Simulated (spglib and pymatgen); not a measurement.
Simulated powder pattern, Co Kα, λ = 1.79026 Å (kinematic, ideal powder, no thermal factors, no anomalous dispersion; the 14 strongest lines at most, above 1 %, up to 2θ = 90°):

| 2θ (°) | I/Imax (%) |
|---|---|
| 24.21 | 77 |
| 24.99 | 72 |
| 28.42 | 100 |
| 28.60 | 49 |
| 39.62 | 20 |
| 40.76 | 72 |
| 41.62 | 17 |
| 47.41 | 29 |
| 48.09 | 14 |
| 48.73 | 28 |
| 49.59 | 19 |
| 51.28 | 18 |
| 66.68 | 16 |
| 66.96 | 16 |

**Question.** Which structure gives this pattern?
(A) CsH5N2, Pnma (No. 62), a = 7.1754 Å, b = 5.3233 Å, c = 9.9281 Å, α = β = γ = 90.00°
(B) CsH5N2, Pnma (No. 62), a = 7.0487 Å, b = 5.7324 Å, c = 10.2828 Å, α = β = γ = 90.00°
(C) H4IN, Imm2 (No. 44), a = 5.2831 Å, b = 7.2476 Å, c = 5.0393 Å, α = β = γ = 90.00°
(D) H4I3N, Pnma (No. 62), a = 10.8184 Å, b = 6.6473 Å, c = 9.7374 Å, α = β = γ = 90.00°

**Answer.** C, H4IN, Imm2 (No. 44), a = 5.2831 Å, b = 7.2476 Å, c = 5.0393 Å, α = β = γ = 90.00°

Other candidates: CsH5N2, DFT-relaxed, Materials Project mp-1184037; H4I3N, DFT-relaxed, Materials Project mp-28281; CsH5N2, DFT-relaxed, Materials Project mp-1198227.

Coordinates from mp-34381 of the Materials Project (computed, not measured). (spglib and pymatgen; tolerance 0.01 Å.)
